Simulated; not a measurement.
Unnamed-code run on HfS3 (P2_1/m, 8 atoms in the cell): self-consistent single point.

Method of the run: PBEsol, default PAW files made with PBE (plane waves; the unnamed code).

```
CELL_PARAMETERS angstrom
      5.11399     0.00000     0.00000
      0.00000     3.58484     0.00000
     -1.20118     0.00000     9.05401
ATOMIC_POSITIONS crystal
  Hf 0.28558 0.75000 0.65136
  Hf 0.71442 0.25000 0.34864
  S  0.87573 0.75000 0.17818
  S  0.12427 0.25000 0.82182
  S  0.23770 0.25000 0.44810
  S  0.76230 0.75000 0.55190
  S  0.52716 0.25000 0.82195
  S  0.47284 0.75000 0.17805
```

Reference input (self-consistent single point, DFT, LDA (PW92), plane waves, default PAW files made with PBE): kpoints.mp_grid.grid = 4 5 2; hamiltonian.xc = lda; hamiltonian.pseudopotentials = {kind: paw} (the program's default PAW files); scf.occupations.method = fixed. This run's input differs from it in these lines:

Input for the unnamed code:
```diff
@@ -17,3 +17,3 @@
 hamiltonian:
-  xc: lda
+  xc: pbesol
   pseudopotentials: { kind: paw }
```

Output (repeated stretches shortened):

```
SCF iter   1: F=—  HF=-36515.406003 eV  |F-HF|=—  |Δ(HF+E_count)|=         —  Δρ=6.18e-3  dr2=1.50e-1  ethr=1.77e-3  ⟨swp⟩=4.9  Hψ=3212  notcnv=0  defer=118
all-band conjugate gradients solve this SCF's bands
preconditioner: auto → Resta (q_TF=auto, 2.454 Å⁻¹)
SCF iter   2: F=—  HF=-36515.384284 eV  |F-HF|=—  |Δ(HF+E_count)|=   2.17e-2  Δρ=2.31e-3  dr2=9.45e-3  ethr=1.70e-4  ⟨swp⟩=2.5  Hψ=1174  notcnv=0  defer=126
   [... lines left out ...]
SCF iter   5: F=—  HF=-36515.384886 eV  |F-HF|=—  |Δ(HF+E_count)|=   1.56e-4  Δρ=1.34e-4  dr2=3.29e-5  ethr=4.35e-7  ⟨swp⟩=2.0  Hψ=1688  notcnv=0  defer=110
SCF iter   6: F=—  HF=-36515.384981 eV  |F-HF|=—  |Δ(HF+E_count)|=   9.49e-5  Δρ=3.06e-5  dr2=2.72e-6  ethr=3.74e-8  ⟨swp⟩=2.0  Hψ=1706  notcnv=0  defer=60
SCF iter   7: F=—  HF=-36515.384982 eV  |F-HF|=—  |Δ(HF+E_count)|=   9.77e-7  Δρ=8.41e-6  dr2=2.23e-7  ethr=3.10e-9  ⟨swp⟩=2.0  Hψ=1495  notcnv=0  defer=60
SCF iter   8: F=-36515.384982 eV  HF=-36515.384982 eV  |F-HF|=7.39e-9  |Δ(HF+E_count)|=   1.76e-7  Δρ=3.13e-6  dr2=3.29e-8  ethr=1.14e-10  ⟨swp⟩=11.0  Hψ=4572  notcnv=0
SCF 1 converged in 8 iterations: F = -36515.384982 eV  dr2 = 3.29e-8
Free energy (F): -36515.384982 eV
Internal energy: -36515.384982 eV  (E = F + TS)
E sigma→0 (E₀):  -36515.384982 eV
Fermi energy:    8.861630 eV
--- Forces (eV/Å), atoms counted from 1 ---
  atom   1  Hf    -0.00220810     0.00000000    -0.06647251
  atom   2  Hf     0.00220810     0.00000000     0.06647251
  atom   3  S      0.47468707     0.00000000     0.02560523
  atom   4  S     -0.47468707     0.00000000    -0.02560523
  atom   5  S      0.00460935     0.00000000    -0.15005022
  atom   6  S     -0.00460935     0.00000000     0.15005022
  atom   7  S      0.47178089     0.00000000    -0.01244226
  atom   8  S     -0.47178089     0.00000000     0.01244226
--- Stress (GPa, compression-positive) ---
        0.021934       0.000000       0.023438
        0.000000      -0.622299       0.000000
        0.023438       0.000000      -0.416013
  P = ⅓ Tr σ = -0.3388 GPa (-3.388 kbar)
  The stress holds the Pulay correction. Without it, at fixed plane waves, as pw.x and ABINIT print it: P = -0.3577 GPa
```

The run converged in 8 iterations. Against the reference run the pressure goes from -2.84 to -0.34 GPa, the largest force goes from 0.373 to 0.475 eV/Å and the gap on the mesh goes from 0.906 to 0.968 eV.

The starting cell comes from a database of computed structures (which also holds hypothetical and non-ambient phases and stackings), without a prior relaxation at this level. Its lattice was rescaled by a random factor within 2.5 % of one. Spin-orbit coupling is off. The unnamed code's pressure includes its estimate of the finite-basis (Pulay) stress.
